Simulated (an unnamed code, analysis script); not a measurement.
## Collinear and non-collinear states of SrFe2As2: cost of one run

unnamed code; unnamed-code DFT on spinors from a typed pattern of moment directions; PBEsol, PAW set soft_1; PAW set soft_1. The cell holds 10 atoms.

The input, input.yaml:

```yaml
crystal:
  lattice:
    - [-5.5175, 0.0, 0.0]
    - [0.0, 5.5783, 0.0]
    - [0.0, -2.78915, -6.14825]
  atoms:
    - { symbol: Sr, position: [0.0, 0.0, 0.0] }
    - { symbol: Sr, position: [0.5, 0.5, 0.0] }
    - { symbol: Fe, position: [0.25, 0.0, 0.5], spin: 0.62, spin_axis: [0.0, 0.0, 1.0] }
    - { symbol: Fe, position: [0.75, 0.5, 0.5], spin: 0.62, spin_axis: [0.0, 0.0, 1.0] }
    - { symbol: Fe, position: [0.75, 0.0, 0.5], spin: 0.62, spin_axis: [0.0, 0.0, 1.0] }
    - { symbol: Fe, position: [0.25, 0.5, 0.5], spin: 0.62, spin_axis: [0.0, 0.0, 1.0] }
    - { symbol: As, position: [0.5, 0.1388, 0.2776] }
    - { symbol: As, position: [0.0, 0.6388, 0.2776] }
    - { symbol: As, position: [0.5, 0.8612, 0.7224] }
    - { symbol: As, position: [0.0, 0.3612, 0.7224] }
kpoints:
  mp_grid: { grid: [7, 8, 8] }
hamiltonian:
  xc: pbesol
  pseudopotentials: { kind: paw, paw: { folder: soft_1 }, xc_functional: pbe }
scf:
  occupations: { method: fermi_dirac, width: 0.05 }
  max_iter: 120
  convergence: { dr2_threshold: 1.0e-08 }
  lower_state_search: "off"
basis:
  ecutwfc: 420.0
magnetization:
  noncollinear: true
```

Started as:

```console
dft run input.yaml --threads 2 --pin off --max-ram 5632MiB --backend cpu --events-out ev --progress --plain --runs-dir out
```

For reference, a run of the same kind (10 atoms, 123 k-points, 174 bands, 3,727 plane waves and two-component spinors; 54 SCF cycles) took 38 min and 4.8 GiB on the same hardware.

**Question.** How long does this run take on 2 threads of Arm Neoverse V1, shared host, and how much memory does it need?

A cutoff of 420 eV is a sphere of radius 10.5 Å⁻¹, so a cell of 189 Å³ holds about V·G³/6π² = 3,698 plane waves. Symmetry cuts the 7×8×8 mesh from 448 to 84 points. The run has 84 k-points, 174 bands, 3,727 plane waves and two-component spinors. Taking the work of a cycle as k-points × spins × bands × plane waves, that is 0.68 times the reference, or 26 min at the reference's 54 cycles. The run needed 19 SCF cycles, which makes it about 9.2 min. One copy of the wavefunctions takes 1.6 GiB at 16 bytes a coefficient, against 2.4 GiB in the reference; grids, projectors and work arrays come on top. Measured: about 11 min, with a peak of 3.9 GiB. The estimate holds within 25 %.

[Logs and program files are shortened in this print: banners, set-up blocks, solver, clock and traceback lines can be left out without a mark of their own.]

[Logs are printed without paths, hosts, clocks, repeated set-up lines and the standing remarks that a program may print on its own settings, such as how far it seeks lower states.]

[Hosts, paths, dates, database ids (printed as entryN), source tags and the programs' standing remarks are cut or masked in the printed files.]
